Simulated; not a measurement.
Bond stretch in SiH (cation, charge +1), singlet.

Computed with SC NEVPT2 on CASSCF(4,5)/aug-cc-pVDZ, frozen core.

The batch members p0 to p21 hold the bond at 1.23, 1.28, 1.39, 1.42, 1.46, 1.52, 1.57, 1.63, 1.64, 1.80, 1.85, 2.03, 2.28, 2.53, 2.72, 3.06, 3.32, 3.77, 4.14, 4.54, 5.32, 6.07 Å.

Input:

Input for the program:
```yaml
# input.yaml
basis:
  gaussian: { orbitals: aug-cc-pvdz }
correlation:
  method: sc_nevpt2
  electrons: outside_noble_gas
  active_space:
    shells:
      - { l: s, shell: 3, species: Si }
      - { l: p, shell: 3, species: Si }
      - { l: s, shell: 1, species: H }
    window: { electrons: 4, orbitals: 5 }
scf:
  omitted_lower_state_checks: [cluster_reference, increment]
batch:
  members: [p0.yaml, p1.yaml, p2.yaml, p3.yaml, p4.yaml, p5.yaml, p6.yaml, p7.yaml, p8.yaml, p9.yaml, p10.yaml, p11.yaml, p12.yaml, p13.yaml, p14.yaml, p15.yaml, p16.yaml, p17.yaml, p18.yaml, p19.yaml, p20.yaml, p21.yaml]

# p11.yaml, one of the 22 members of this batch
crystal:
  periodic: [false, false, false]
  atoms:
    - { symbol: Si, position_ang: [0.0, 0.0, 0.0] }
    - { symbol: H, position_ang: [0.0, 0.0, 2.03] }
total_charge: 1
magnetization:
  spin_polarized: false
```

Lines of the output on each member:

```
Member 2: Total energy: -7870.09445753 eV, -289.2206367725 hartree
Member 2: Checks for a lower state left out: starts, cluster_reference, orbital_swaps, neighbouring_geometries, increment
Member 3: Total energy: -7870.17292846 eV, -289.2235205260 hartree
Member 3: Checks for a lower state left out: starts, cluster_reference, orbital_swaps, neighbouring_geometries, increment
Member 0: Total energy: -7869.16171973 eV, -289.1863592907 hartree
Member 0: Checks for a lower state left out: starts, cluster_reference, orbital_swaps, neighbouring_geometries, increment
Member 1: Total energy: -7869.56451144 eV, -289.2011616132 hartree
Member 1: Checks for a lower state left out: starts, cluster_reference, orbital_swaps, neighbouring_geometries, increment
Member 4: Total energy: -7870.24301312 eV, -289.2260960898 hartree
Member 4: Checks for a lower state left out: starts, cluster_reference, orbital_swaps, neighbouring_geometries, increment
Member 5: Total energy: -7870.28614205 eV, -289.2276810489 hartree
Member 5: Checks for a lower state left out: starts, cluster_reference, orbital_swaps, neighbouring_geometries, increment
Member 6: Total energy: -7870.27596957 eV, -289.2273072171 hartree
Member 6: Checks for a lower state left out: starts, cluster_reference, orbital_swaps, neighbouring_geometries, increment
Member 7: Total energy: -7870.22052212 eV, -289.2252695609 hartree
Member 7: Checks for a lower state left out: starts, cluster_reference, orbital_swaps, neighbouring_geometries, increment
Member 9: Total energy: -7869.89614963 eV, -289.2133490918 hartree
Member 9: Checks for a lower state left out: starts, cluster_reference, orbital_swaps, neighbouring_geometries, increment
Member 8: Total energy: -7870.20747001 eV, -289.2247899045 hartree
Member 8: Checks for a lower state left out: starts, cluster_reference, orbital_swaps, neighbouring_geometries, increment
Member 10: Total energy: -7869.77251235 eV, -289.2088055053 hartree
Member 10: Checks for a lower state left out: starts, cluster_reference, orbital_swaps, neighbouring_geometries, increment
Member 11: Total energy: -7869.28895255 eV, -289.1910350105 hartree
Member 11: Checks for a lower state left out: starts, cluster_reference, orbital_swaps, neighbouring_geometries, increment
Member 12: Total energy: -7868.63651740 eV, -289.1670584611 hartree
Member 12: Checks for a lower state left out: starts, cluster_reference, orbital_swaps, neighbouring_geometries, increment
Member 13: Total energy: -7868.10816854 eV, -289.1476419987 hartree
Member 13: Checks for a lower state left out: starts, cluster_reference, orbital_swaps, neighbouring_geometries, increment
Member 14: Total energy: -7867.81148615 eV, -289.1367391219 hartree
Member 14: Checks for a lower state left out: starts, cluster_reference, orbital_swaps, neighbouring_geometries, increment
Member 15: Total energy: -7867.47980641 eV, -289.1245501164 hartree
Member 15: Checks for a lower state left out: starts, cluster_reference, orbital_swaps, neighbouring_geometries, increment
Member 16: Total energy: -7867.34701640 eV, -289.1196701735 hartree
Member 16: Checks for a lower state left out: starts, cluster_reference, orbital_swaps, neighbouring_geometries, increment
Member 17: Total energy: -7867.20507391 eV, -289.1144538832 hartree
Member 17: Checks for a lower state left out: starts, cluster_reference, orbital_swaps, increment
Member 19: Total energy: -7867.18941582 eV, -289.1138784587 hartree
Member 19: Checks for a lower state left out: starts, cluster_reference, orbital_swaps, increment
Member 18: Total energy: -7867.19583346 eV, -289.1141143026 hartree
Member 18: Checks for a lower state left out: starts, cluster_reference, orbital_swaps, increment
Member 20: Total energy: -7867.18139641 eV, -289.1135837512 hartree
Member 20: Checks for a lower state left out: starts, cluster_reference, orbital_swaps, increment
Member 21: Total energy: -7867.17788356 eV, -289.1134546562 hartree
Member 21: Checks for a lower state left out: starts, cluster_reference, orbital_swaps, increment
```
